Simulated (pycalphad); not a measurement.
All values are pycalphad results on the COST 507 light-alloy database (1999) (1 atm), not direct measurements. The data set is of 1999 and partly superseded. Phase fractions are per mole of atoms.

Problem. Give the equilibrium state of Al-2.38Sn-0.86Zn (at.%) at 307 °C.

Solution. 
```
T = 580.00 K, P = 101325 Pa, N = 1 mol of atoms
G = -19624 J/mol, H = 7731 J/mol, S = 47.16 J/(mol K)  (SER reference)
chemical potentials (J/mol): Al -19108, Sn -34014, Zn -37853
phase             fraction      x(Al)      x(Sn)      x(Zn)
FCC_A1              0.9745     0.9917   0.000154     0.0082
LIQUID              0.0255     0.0470     0.9289     0.0241
```

Problem. Give the equilibrium state of Al-2.38Sn-0.86Zn (at.%) at 127 °C.

Solution. 
```
T = 400.00 K, P = 101325 Pa, N = 1 mol of atoms
G = -12029 J/mol, H = 2681 J/mol, S = 36.78 J/(mol K)  (SER reference)
chemical potentials (J/mol): Al -11738, Sn -20916, Zn -20201
phase             fraction      x(Al)      x(Sn)      x(Zn)
FCC_A1              0.9761     0.9912   1.86e-06     0.0088
BCT_A5              0.0239     0.0022     0.9963     0.0015
```

FCC_A1 is fcc; BCT_A5 is bct (Sn).
